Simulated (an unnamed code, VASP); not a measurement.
# NiO in two plane-wave programs, part 2 of 2

Aim: how closely do two programs agree when they are given the same cell, functional and k mesh?  The cell comes out of the VASP series on this material, whose earlier steps may have relaxed, scaled or displaced it; both programs get it as it stands.

VASP 6.6.1 and the unnamed code.

So far: The starting structure; VASP: relaxation of cell and atoms, PBEsol, DFT+U.

**3. The unnamed code: relaxation of cell and atoms, PBEsol, DFT+U**

Level of this step: the unnamed code beside VASP: Kohn-Sham DFT, plane waves, PBEsol, DFT+U (unnamed code).

The unnamed code runs on its default PAW (the set named soft_2) files.

The same cell, functional, mesh and smearing now go to the unnamed code, which takes its cutoff from its data sets.

Contents of input.yaml:

```yaml
crystal:
  lattice:
    - [0.0, 2.0611873633, 2.0611873633]
    - [2.0611873633, 0.0, 2.0611873633]
    - [2.0611873633, 2.0611873633, 0.0]
  atoms:
    - { symbol: Ni, position: [0.0, 0.0, 0.0], spin: 1.0 }
    - { symbol: O, position: [0.5, 0.5, 0.5] }
hamiltonian:
  xc: pbesol
  pseudopotentials: { kind: paw }
  hubbard: { sites: [{ species: Ni, l: d, u_eff: 6.2 }] }
magnetization:
  spin_polarized: true
kpoints:
  mp_grid: { grid: [12, 12, 12] }
scf:
  occupations: { method: gaussian, width: 0.03 }
relax:
  f_tol: 0.01
  max_steps: 60
  cell: { stress_tol: 0.05 }
output:
  forces: true
  stress: true
```

The run is started by

```console
dft run input.yaml --threads 4 --pin off --max-ram 9216MiB --backend cpu --events-out ev --progress --plain --runs-dir out
```

Numbers of over 12 decimals in the logs are rounded to 6 here.

The log of the run:

```text
Ni: projections on atomic orbitals take those of the free atom [Ne] 3s2 3p6 3d8 4s2, of charge +0.00 (hamiltonian.pseudopotentials.projection_atoms); the dataset's partial waves leave at most 1.6e-6 of an orbital's norm unspanned inside its sphere
O: projections on atomic orbitals take those of the free atom [He] 2s2 2p4, of charge +0.00 (hamiltonian.pseudopotentials.projection_atoms); the dataset's partial waves leave at most 1.9e-8 of an orbital's norm unspanned inside its sphere
Engine: dft, aarch64-unknown-linux-gnu
Pseudopotentials: kind: paw
Pseudopotential: Ni, paw, valence charge 18, recommended cutoff 420 eV (normal), Ni.paw
Pseudopotential: O, paw, valence charge 6, recommended cutoff 420 eV (normal), O.paw
Functional definition: PBEsol
  exchange = pbesol_x
  correlation = pbesol_c
Crystal: 2 atoms, lattice volume = 17.514 Å³
Basis set: ecut = 420 eV, 331 PW (Γ), exchange–correlation on 40×40×40 points (8 copies of the dense FFT grid, shifted against one another)
Bands: 17, of which v1, the nominal top of the filled ones, is band 12 counted from 1 (11 counted from 0)
Symmetry: 48 space group operations
Space group: Fm-3m (ITA 225), of the structure as read, at distance tolerance 2.6e-5 Å
Magnetic group: BNS 225.116 (UNI 1618), of the structure as read, at distance tolerance 2.6e-5 Å
k-points: 72 of 1728
Non-local potential: Ni, projectors of the file, l = 0: 3, l = 1: 2, l = 2: 3, l = 3: 1
Non-local potential: O, projectors of the file, l = 0: 2, l = 1: 2, l = 2: 1
PAW form: soft (Blöchl's): semilocal exchange-correlation on the pseudo side does not see the compensation charge
PAW frozen core: Ni, regenerated for the run's functional, and the local potential with it (the file was generated under x = pbe(κ = 0.804, μ = 0.219515), c = pbe(β = 0.066725))
PAW frozen core: O, regenerated for the run's functional, and the local potential with it (the file was generated under x = pbe(κ = 0.804, μ = 0.219515), c = pbe(β = 0.066725))
PAW one-centre angular grid: Ni, 590 points (default); XC on 64 Gauss nodes
PAW one-centre angular grid: O, 110 points (default); XC on 64 Gauss nodes
Initial density: superposition of atomic densities (chi_scale 0.1, normalization cell, long waves kept (reshape's long-wave potential 0.00 eV rms))
Starting moments: Σ|m| = 1 μB on 1 of 2 sites
Initial wavefunctions: pseudopotential atomic-orbital guess
Functional: x = pbesol(κ = 0.804, μ = 0.123457), c = pbesol(β = 0.046)
SCF iter   1: F=—  HF=-6365.508369 eV  |F-HF|=—  |Δ(HF+E_count)|=         —  Δρ=3.33e-1 (↑1.74e-1 ↓3.33e-1)  dr2=3.42e1  dr2_m=1.29e0  M=0.229 μB ∫|m|=0.230 μB  β_m=0.30  ethr=3.10e-3  ⟨swp⟩=5.1  Hψ=10869  notcnv=0
preconditioner: auto → none  [metal: Δε(μ)=0.007 eV  Ē_g=16.772 eV  σ=0.030 eV  W_gap=0.13  n_scr=8 (ndim 8)  ℏωp=35.5 eV  f_vac=0.000  D(μ)=2.72/eV (n_scr^D=58)  sad-step TF]
SCF iter   2: F=—  HF=-6361.133812 eV  |F-HF|=—  |Δ(HF+E_count)|=    4.37e0  Δρ=5.81e-2 (↑3.65e-2 ↓5.81e-2)  dr2=3.41e-1  dr2_m=6.75e-2  M=0.835 μB ∫|m|=0.835 μB  β_m=1.00  ethr=3.10e-3  ⟨swp⟩=3.4  Hψ=6701  notcnv=0  defer=125
SCF iter   3: F=—  HF=-6361.264142 eV  |F-HF|=—  |Δ(HF+E_count)|=   1.30e-1  Δρ=5.40e-2 (↑4.15e-2 ↓5.40e-2)  dr2=1.61e-1  dr2_m=2.14e-1  M=1.187 μB ∫|m|=1.188 μB  β_m=1.00  ethr=1.42e-3  ⟨swp⟩=3.1  Hψ=5666  notcnv=0  defer=106
SCF iter   4: F=—  HF=-6361.556049 eV  |F-HF|=—  |Δ(HF+E_count)|=   2.92e-1  Δρ=3.71e-2 (↑3.34e-2 ↓3.71e-2)  dr2=7.79e-3  dr2_m=1.90e-1  M=1.505 μB ∫|m|=1.507 μB  β_m=1.00  ethr=6.70e-4  ⟨swp⟩=2.7  Hψ=5646  notcnv=0  defer=105
SCF iter   5: F=—  HF=-6361.942496 eV  |F-HF|=—  |Δ(HF+E_count)|=   3.86e-1  Δρ=6.23e-2 (↑2.90e-2 ↓6.23e-2)  dr2=3.20e-1  dr2_m=2.84e-1  M=1.886 μB ∫|m|=1.888 μB  β_m=1.00  ethr=3.25e-5  ⟨swp⟩=2.4  Hψ=5079  notcnv=0  defer=110
SCF iter   6: F=—  HF=-6362.462040 eV  |F-HF|=—  |Δ(HF+E_count)|=   5.20e-1  Δρ=7.47e-2 (↑3.96e-2 ↓7.47e-2)  dr2=1.81e0  dr2_m=9.66e-2  M=1.722 μB ∫|m|=1.723 μB  β_m=0.30  ethr=3.25e-5  ⟨swp⟩=4.1  Hψ=6869  notcnv=0  defer=113
SCF iter   7: F=—  HF=-6362.553573 eV  |F-HF|=—  |Δ(HF+E_count)|=   9.15e-2  Δρ=4.21e-2 (↑1.42e-2 ↓4.21e-2)  dr2=2.33e-1  dr2_m=9.08e-2  M=2.000 μB ∫|m|=2.004 μB  β_m=1.00  ethr=3.25e-5  ⟨swp⟩=3.2  Hψ=6572  notcnv=0  defer=94
SCF iter   8: F=—  HF=-6362.859835 eV  |F-HF|=—  |Δ(HF+E_count)|=   3.06e-1  Δρ=5.28e-2 (↑2.70e-2 ↓5.28e-2)  dr2=9.19e-1  dr2_m=2.73e-2  M=1.980 μB ∫|m|=1.982 μB  β_m=0.30  ethr=3.25e-5  ⟨swp⟩=3.5  Hψ=6631  notcnv=0  defer=100
SCF iter   9: F=—  HF=-6362.884926 eV  |F-HF|=—  |Δ(HF+E_count)|=   2.51e-2  Δρ=1.43e-2 (↑3.80e-3 ↓1.43e-2)  dr2=2.93e-2  dr2_m=1.03e-2  M=2.000 μB ∫|m|=2.006 μB  β_m=1.00  ethr=3.25e-5  ⟨swp⟩=3.0  Hψ=6468  notcnv=0  defer=88
SCF iter  10: F=—  HF=-6362.985795 eV  |F-HF|=—  |Δ(HF+E_count)|=   1.01e-1  Δρ=6.45e-3 (↑1.71e-3 ↓6.45e-3)  dr2=9.92e-3  dr2_m=1.03e-3  M=2.000 μB ∫|m|=2.006 μB  β_m=1.00  ethr=3.25e-5  ⟨swp⟩=2.2  Hψ=4316  notcnv=0  defer=93
SCF iter  11: F=—  HF=-6363.054374 eV  |F-HF|=—  |Δ(HF+E_count)|=   6.86e-2  Δρ=1.90e-3 (↑1.90e-3 ↓5.80e-4)  dr2=2.26e-4  dr2_m=2.02e-4  M=2.000 μB ∫|m|=2.006 μB  β_m=0.30  ethr=3.25e-5  ⟨swp⟩=2.0  Hψ=4492  notcnv=0  defer=93
Mixer restart at iter 11: flushing history
[...]
SCF iter   5: F=—  HF=-6361.952625 eV  |F-HF|=—  |Δ(HF+E_count)|=   4.33e-1  Δρ=6.36e-2 (↑2.84e-2 ↓6.36e-2)  dr2=3.90e-1  dr2_m=2.97e-1  M=1.969 μB ∫|m|=1.971 μB  β_m=1.00  ethr=4.37e-5  ⟨swp⟩=2.4  Hψ=5008  notcnv=0  defer=100
SCF iter   6: F=—  HF=-6362.601453 eV  |F-HF|=—  |Δ(HF+E_count)|=   6.49e-1  Δρ=9.29e-2 (↑4.52e-2 ↓9.29e-2)  dr2=2.77e0  dr2_m=1.96e-1  M=1.730 μB ∫|m|=1.731 μB  β_m=0.30  ethr=4.37e-5  ⟨swp⟩=4.2  Hψ=6899  notcnv=0  defer=104
SCF iter   7: F=—  HF=-6362.571488 eV  |F-HF|=—  |Δ(HF+E_count)|=   3.00e-2  Δρ=3.79e-2 (↑1.00e-2 ↓3.79e-2)  dr2=2.30e-1  dr2_m=6.35e-2  M=2.000 μB ∫|m|=2.005 μB  β_m=1.00  ethr=4.37e-5  ⟨swp⟩=3.3  Hψ=6565  notcnv=0  defer=94
SCF iter   8: F=—  HF=-6362.912152 eV  |F-HF|=—  |Δ(HF+E_count)|=   3.41e-1  Δρ=5.33e-2 (↑2.68e-2 ↓5.33e-2)  dr2=9.97e-1  dr2_m=3.00e-2  M=1.988 μB ∫|m|=1.990 μB  β_m=0.30  ethr=4.37e-5  ⟨swp⟩=3.4  Hψ=6525  notcnv=0  defer=93
SCF iter   9: F=—  HF=-6362.921232 eV  |F-HF|=—  |Δ(HF+E_count)|=   9.08e-3  Δρ=1.40e-2 (↑3.69e-3 ↓1.40e-2)  dr2=2.71e-2  dr2_m=1.11e-2  M=2.000 μB ∫|m|=2.007 μB  β_m=1.00  ethr=4.37e-5  ⟨swp⟩=3.0  Hψ=6360  notcnv=0  defer=89
SCF iter  10: F=—  HF=-6363.023221 eV  |F-HF|=—  |Δ(HF+E_count)|=   1.02e-1  Δρ=7.35e-3 (↑1.92e-3 ↓7.35e-3)  dr2=1.40e-2  dr2_m=1.35e-3  M=2.000 μB ∫|m|=2.007 μB  β_m=1.00  ethr=4.37e-5  ⟨swp⟩=2.1  Hψ=4120  notcnv=0  defer=94
SCF iter  11: F=—  HF=-6363.091396 eV  |F-HF|=—  |Δ(HF+E_count)|=   6.82e-2  Δρ=1.32e-3 (↑1.23e-3 ↓1.32e-3)  dr2=1.13e-4  dr2_m=2.32e-4  M=2.000 μB ∫|m|=2.007 μB  β_m=0.30  ethr=4.37e-5  ⟨swp⟩=2.1  Hψ=4004  notcnv=0  defer=94
Mixer restart at iter 11: flushing history
spin-set hold released at iteration 11 (site moments contracting): the magnetisation degrees of freedom join the quasi-Newton model from the next iteration; the mixer history was flushed
SCF iter  12: F=—  HF=-6363.134200 eV  |F-HF|=—  |Δ(HF+E_count)|=   4.28e-2  Δρ=3.55e-3 (↑1.72e-3 ↓3.55e-3)  dr2=9.54e-4  dr2_m=1.10e-3  M=2.000 μB ∫|m|=2.008 μB  β_m=0.64  ethr=4.73e-7  ⟨swp⟩=2.0  Hψ=4956  notcnv=0  defer=94
SCF iter  13: F=—  HF=-6363.191671 eV  |F-HF|=—  |Δ(HF+E_count)|=   5.75e-2  Δρ=6.86e-3 (↑6.86e-3 ↓5.24e-3)  dr2=1.97e-2  dr2_m=1.19e-4  M=2.000 μB ∫|m|=2.008 μB  β_m=0.52  ethr=4.73e-7  ⟨swp⟩=3.5  Hψ=7142  notcnv=0  defer=94
SCF iter  14: F=—  HF=-6363.187036 eV  |F-HF|=—  |Δ(HF+E_count)|=   4.64e-3  Δρ=3.87e-3 (↑8.46e-4 ↓3.87e-3)  dr2=1.42e-3  dr2_m=9.29e-4  M=2.000 μB ∫|m|=2.008 μB  β_m=0.58  ethr=4.73e-7  ⟨swp⟩=2.8  Hψ=6299  notcnv=0  defer=94
SCF iter  15: F=—  HF=-6363.186984 eV  |F-HF|=—  |Δ(HF+E_count)|=   5.26e-5  Δρ=1.15e-3 (↑4.04e-4 ↓1.15e-3)  dr2=1.28e-4  dr2_m=9.35e-5  M=2.000 μB ∫|m|=2.008 μB  β_m=0.58  ethr=4.73e-7  ⟨swp⟩=2.0  Hψ=4339  notcnv=0  defer=94
SCF iter  16: F=—  HF=-6363.186982 eV  |F-HF|=—  |Δ(HF+E_count)|=   1.27e-6  Δρ=2.77e-4 (↑2.14e-4 ↓2.77e-4)  dr2=8.40e-6  dr2_m=6.71e-6  M=2.000 μB ∫|m|=2.008 μB  β_m=0.54  ethr=4.73e-7  ⟨swp⟩=2.1  Hψ=3300  notcnv=0  defer=94
SCF iter  17: F=—  HF=-6363.186982 eV  |F-HF|=—  |Δ(HF+E_count)|=   4.51e-7  Δρ=7.13e-5 (↑6.61e-5 ↓7.13e-5)  dr2=1.62e-8  dr2_m=7.92e-7  M=2.000 μB ∫|m|=2.008 μB  β_m=0.77  ethr=4.17e-10  ⟨swp⟩=2.2  Hψ=7815  notcnv=0
SCF iter  18: F=-6363.186982 eV  HF=-6363.186982 eV  |F-HF|=1.74e-9  |Δ(HF+E_count)|=   5.04e-7  Δρ=6.27e-6 (↑6.27e-6 ↓5.71e-6)  dr2=5.13e-9  dr2_m=4.75e-9  M=2.000 μB ∫|m|=2.008 μB  ethr=6.77e-11  ⟨swp⟩=3.0  Hψ=6179  notcnv=0
SCF 1 converged in 18 iterations: F = -6363.186982 eV  dr2 = 5.13e-9
Symmetry: 8 space group operations
k-points: 242 of 1728
Initial density: read from a saved state, or passed on in memory by an earlier SCF of this step, an earlier step, the calling program or the single point that the run made first
Initial wavefunctions: those read from a saved state, or passed on in memory by an earlier step or the calling program
iter 1 solved again at ethr=2.13e-11 eV; its pass at ethr=4.17e-6 eV (dr2=5.11e-9 eV) is discarded
SCF iter   1: F=—  HF=-6363.186982 eV  |F-HF|=—  |Δ(HF+E_count)|=         —  Δρ=6.25e-6 (↑6.25e-6 ↓5.71e-6)  dr2=5.11e-9  dr2_m=4.73e-9  M=2.000 μB ∫|m|=2.008 μB  ethr=2.13e-11  ⟨swp⟩=1.0  Hψ=50230  notcnv=0
SCF converged after 6 iterations
Magnetization: 2.0000 μB (13.0000 up, 11.0000 down)
Absolute magnetization: 2.0066 μB (∫|ρ↑−ρ↓|, with the PAW one-centre terms)
Spin contamination: 0.0016 ħ² per cell (⟨S²⟩ above its minimum at these occupations)
Per-site moments (μB) at R_I (Å): [(1.714978, 0.866132), (0.212646, 0.866132)]
Free energy (F): -6363.186982 eV
Harris-Foulkes:  -6363.186982 eV  (|F-HF|=1.82e-12)
Internal energy: -6363.186982 eV  (E = F + TS)
E sigma→0 (E₀):  -6363.186982 eV
Fermi energy:    14.269065 eV
--- Per-component energies (eV) ---
  E_band       = -366.238607
  E_kinetic    = 448.976104
  E_local      = -4012.056140  (includes V_loc(G=0)·N_el)
  E_nonlocal   = 690.935581
  E_hartree    = 1643.972675
  E_xc         = -154.490361
  E_vxc        = -199.105587  (∫ρ·V_xc dr)
  E_hubbard    = 0.785840  (on-site DFT+U / exact-exchange correction)
  E_vhub       = -24.016796  (the Hubbard potential's part of the band-sum identity)
  E_paw        = -1748.158076  (= ΣΔE_a)
  E_vpaw       = -558.920039  (= ΣTr[D̂ρ^β])
  E_aug_tail   = 0.002922  (compensation charges beyond the density's cutoff)
  E_ewald      = -3233.388105
  E_core_change = 0.232577  (= ΣΔE_core)
  E_smearing   = -0.000000  (= −TS)
  E_closure    = -0.000000  (closes the sum)
  Σ components = -6363.186982   (vs F -6363.186982, Δ=0.00e0)
--- Forces (eV/Å), atoms counted from 1 ---
  atom   1  Ni    -0.00000000     0.00000000    -0.00000000
  atom   2  O      0.00000000     0.00000000     0.00000000
  max |Σ_I F_I| component: 8.36e-29 eV/Å
--- Stress (GPa, compression-positive) ---
        0.021509       0.000000       0.000000
        0.000000       0.021509       0.000000
        0.000000       0.000000       0.021509
  P = ⅓ Tr σ = 0.0215 GPa (0.215 kbar)
--- Relaxed structure (5 steps of the walk, 5 accepted, 2 SCFs on fresh bases) ---
  F+E_penalty+E_count = -6363.18698234 eV   max|allowed force component| = 4.654e-29 eV/Å   (the final SCF, on the basis selected at the relaxed cell)
  cell:  # Å, volume = 18.5144 Å³
    - [0, 2.099714, 2.099714]
    - [2.099714, 0, 2.099714]
    - [2.099714, 2.099714, 0]
  atoms:
    - { symbol: Ni, position: [0, 0, 0] }
    - { symbol: O, position: [0.500000, 0.500000, 0.500000] }
```

Run time: 14 s. Hardware: 4 threads of Arm Neoverse V1, shared host; peak memory 0.57 GiB.

**4. Side by side**

Known differences besides the PAW data sets themselves: U acts on the PAW sphere in VASP and on atomic orbitals in the unnamed code, so only states and trends compare; both relaxations stop at a tolerance, which leaves soft axes loose, and VASP keeps its plane-wave basis; the data sets hold 24 valence electrons in the unnamed code (default PAW (the set named soft_2) files) and 16 in VASP; the cutoff is 420 eV in the unnamed code and 520 eV in VASP; the unnamed code makes its cores anew for this functional, VASP keeps those of its PBE data sets; the unnamed code adds a Pulay correction to the stress that steers its cell, VASP none; site moments are counted in spheres of each program's own size. Total energies have different zeros and are not compared.

The two programs side by side:

| quantity | unnamed code | VASP | difference |
| --- | --- | --- | --- |
| volume (Å³) | 18.51 | 17.51 | +5.71 % |
| edge a after relaxation, in the typed setting (Å) | 2.969 | 2.915 | +1.87 % |
| total moment (μB) | 2.00 | 2.00 | 0.00 |
| moment on Ni1 (μB) | 1.72 | 1.81 | -0.09 |
| moment on O2 (μB) | 0.21 | 0.19 | +0.03 |

The walks stopped with 0.02 GPa left in the unnamed code and 0.00 GPa in VASP; each walk ends within a tolerance, so the volume difference is uncertain by about these residues over the bulk modulus, most in soft cells.

**5. The unnamed code: relaxation of cell and atoms, r2SCAN, DFT+U**

The relaxed volume is the usual yardstick between codes: its relative difference is about their pressure difference at one cell divided by the bulk modulus. The cell compared in this pair holds 18.22 Å³, against 17.51 Å³ for the pair before.

input.yaml, the sections that differ from step 3:

```yaml
crystal:
  lattice:
    - [0.0, 2.08855, 2.08855]
    - [2.08855, 0.0, 2.08855]
    - [2.08855, 2.08855, 0.0]
  atoms:
    - { symbol: Ni, position: [0.0, 0.0, 0.0], spin: 1.0 }
    - { symbol: O, position: [0.5, 0.5, 0.5] }
hamiltonian:
  xc: r2scan
  pseudopotentials: { kind: paw }
  hubbard: { sites: [{ species: Ni, l: d, u_eff: 6.2 }] }
# magnetization, kpoints, scf, relax, output: as in step 3
```

The log of the run:

```text
[...]
Crystal: 2 atoms, lattice volume = 18.221 Å³
Basis set: ecut = 500 eV, 459 PW (Γ), exchange–correlation on 96×96×96 points (64 copies of the dense FFT grid, shifted against one another)
Bands: 17, of which v1, the nominal top of the filled ones, is band 12 counted from 1 (11 counted from 0)
Symmetry: 48 space group operations
[...]
-0.000000       0.014967       0.000000
        0.000000      -0.000000       0.014967
  P = ⅓ Tr σ = 0.0150 GPa (0.150 kbar)
--- Relaxed structure (4 steps of the walk, 4 accepted, 1 SCFs on fresh bases) ---
[...]
cell:  # Å, volume = 18.8412 Å³
    - [0, 2.111995, 2.111995]
    - [2.111995, 0, 2.111995]
    - [2.111995, 2.111995, 0]
  atoms:
    - { symbol: Ni, position: [0, 0, 0] }
    - { symbol: O, position: [0.5, 0.5, 0.5] }
[key lines of the parts left out:]
SCF converged after 7 iterations
Magnetization: 2.0000 μB (13.0000 up, 11.0000 down)
Free energy (F): -6412.693804 eV
Fermi energy:    14.001645 eV
```

The job ended after 29 s (4 threads; peak memory 0.88 GiB).

**6. VASP: relaxation of cell and atoms, r2SCAN, DFT+U**

The same cell, functional, mesh and smearing now go to VASP, with its own data sets and cutoff.

Contents of INCAR:

```
SYSTEM = NiO
PREC = Accurate
ENCUT = 520
EDIFF = 1E-07
NELM = 100
ISMEAR = 0
SIGMA = 0.03
LREAL = .FALSE.
ALGO = Normal
METAGGA = R2SCAN
LASPH = .TRUE.
NBANDS = 16
ISPIN = 2
MAGMOM = 1 0
LDAU = .TRUE.
LDAUTYPE = 2
LDAUL = 2 -1
LDAUU = 6.2 0
LDAUJ = 0 0
LDAUPRINT = 1
LMAXMIX = 4
LORBIT = 11
LWAVE = .FALSE.
LCHARG = .FALSE.
KPAR = 4
IBRION = 2
NSW = 50
ISIF = 3
EDIFFG = -0.002
```

Contents of POSCAR:

```
NiO
1.0
    0.0000000000      2.0885500000      2.0885500000
    2.0885500000      0.0000000000      2.0885500000
    2.0885500000      2.0885500000      0.0000000000
Ni O
1 1
Direct
    0.0000000000      0.0000000000      0.0000000000
    0.5000000000      0.5000000000      0.5000000000
```

Contents of KPOINTS:

```
Automatic mesh
0
Gamma
12 12 12
0 0 0
```

The projector-augmented-wave data sets are Ni and O (PBE family, release 64).

The run is started by

```console
mpirun -np 4 vasp_std
```

The log of the run:

```text
[banner, memory and clock lines left out]
running    4 mpi-ranks, on    1 nodes
[...]
[... a notice as in an earlier step ...]

 LDA part: xc-table for (None), standard interpolation
 POSCAR, INCAR and KPOINTS ok, starting setup
[...]
entering main loop
       N       E                     dE             d eps       ncg     rms          rms(c)
DAV:   1     0.693836973528E+02    0.69384E+02   -0.76638E+03  4848   0.129E+03
DAV:   2    -0.161298679435E+02   -0.85514E+02   -0.75312E+02  5128   0.253E+02
DAV:   3    -0.204297513131E+02   -0.42999E+01   -0.42192E+01  5448   0.618E+01
DAV:   4    -0.204652063937E+02   -0.35455E-01   -0.35444E-01  5624   0.539E+00
[...]
DAV:  15    -0.190681682682E+02    0.20554E-05   -0.49889E-06  5656   0.239E-02    0.223E-03
DAV:  16    -0.190681681207E+02    0.14750E-06   -0.13936E-07  4472   0.377E-03    0.106E-03
DAV:  17    -0.190681680953E+02    0.25425E-07   -0.32237E-08  2936   0.228E-03
   1 F= -.19068168E+02 E0= -.19068168E+02  d E =-.190682E+02  mag=     2.0000
[... from here on, the cycles between the ionic steps are left out ...]
   2 F= -.19069118E+02 E0= -.19069118E+02  d E =-.949973E-03  mag=     2.0000
   3 F= -.19069947E+02 E0= -.19069947E+02  d E =-.177878E-02  mag=     2.0000
   4 F= -.19069946E+02 E0= -.19069946E+02  d E =-.177839E-02  mag=     2.0000
[...]
reached required accuracy - stopping structural energy minimisation
```

Hardware: 4 MPI ranks of AMD EPYC 7R43 (Zen 3), shared host.

From OUTCAR (step 6):

```text
  Total        0.0005699      0.0005699      0.0005699      0.0000000     -0.0000000      0.0000000
  in kB        0.0507488      0.0507488      0.0507488      0.0000000     -0.0000000      0.0000000
  external PRESSURE =       0.0507488 kB  Pullay stress =       0.0000000 kB

 POSITION                                       TOTAL-FORCE (eV/Angst)
 -----------------------------------------------------------------------------------
      2.07977      2.07977      0.00000        -0.000000      0.000000      0.000000
      2.07977      2.07977      2.07977         0.000000     -0.000000     -0.000000
 -----------------------------------------------------------------------------------
    total drift:                                0.000000     -0.000000     -0.000000

  FREE ENERGIE OF THE ION-ELECTRON SYSTEM (eV)
  ---------------------------------------------------
  free  energy   TOTEN  =       -19.0699464803 eV

  energy  without entropy=      -19.0699464803  energy(sigma->0) =      -19.06994648

 magnetization (x)
# of ion       s       p       d       tot
------------------------------------------
    1        0.014   0.014   1.854   1.881
    2        0.015   0.115   0.000   0.130
--------------------------------------------------
tot          0.029   0.129   1.854   2.012

[... 2 parts as in an earlier step ...]

[... 2 further parts left out ...]
[key lines of the parts left out:]
E-fermi :   6.7184
```

**7. Side by side**

What differs besides the data sets and the points named for the pairs above, as far as they apply: VASP keeps PBE cores, the unnamed code makes them for the functional; the cutoff is 500 eV in the unnamed code and 520 eV in VASP. Total energies have different zeros and are not compared.

The two programs side by side:

| quantity | unnamed code | VASP | difference |
| --- | --- | --- | --- |
| volume (Å³) | 18.84 | 17.99 | +4.72 % |
| edge a after relaxation, in the typed setting (Å) | 2.987 | 2.941 | +1.55 % |
| total moment (μB) | 2.00 | 2.00 | 0.00 |
| moment on Ni1 (μB) | 1.78 | 1.88 | -0.10 |
| moment on O2 (μB) | 0.16 | 0.13 | +0.03 |

The walks stopped with 0.01 GPa left in the unnamed code and 0.01 GPa in VASP; each walk ends within a tolerance, so the volume difference is uncertain by about these residues over the bulk modulus, most in soft cells.

**8. Outcome**

- difference in moment on Ni1 (relaxation of cell and atoms, PBEsol, DFT+U): -0.095 μB
- difference in volume (relaxation of cell and atoms, PBEsol, DFT+U): +5.7 %
- difference in moment on Ni1 (relaxation of cell and atoms, r2SCAN, DFT+U): -0.099 μB
- difference in volume (relaxation of cell and atoms, r2SCAN, DFT+U): +4.7 %

**Reading.** The difference in moment on Ni1 is -0.095 μB (relaxation of cell and atoms, PBEsol, DFT+U). Among the rows given in per cent, the largest difference of the relaxation of cell and atoms, PBEsol, DFT+U pair is in volume, +5.7 %. Among the rows given in per cent, the largest difference of the relaxation of cell and atoms, r2SCAN, DFT+U pair is in volume, +4.7 %. How closely two codes agree says nothing of how well the functional describes the real material.

[Lines on the potential files, build, host, timing and source positions are cut from VASP's logs without a mark.]

[Logs are printed without paths, hosts, clocks, repeated set-up lines and the standing remarks that a program may print on its own settings, such as how far it seeks lower states.]

[Hosts, paths, dates, database ids (printed as entryN), source tags and the programs' standing remarks are cut or masked in the printed files.]
